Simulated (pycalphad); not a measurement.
Computed with pycalphad from the COST 507 light-alloy database (1999), at 1 atm. These are 1990s assessments: newer ones move some temperatures and phases. Amounts are mole fractions of atoms.

**Question.** Give the equilibrium state of Fe-0.4515Al (wt.%) at 1250 K.

**Answer.** FCC_A1, fraction 0.643, with 0.39 Al wt.%; BCC_A2, fraction 0.357, with 0.57 Al wt.%.

FCC_A1 is fcc; BCC_A2 is bcc.
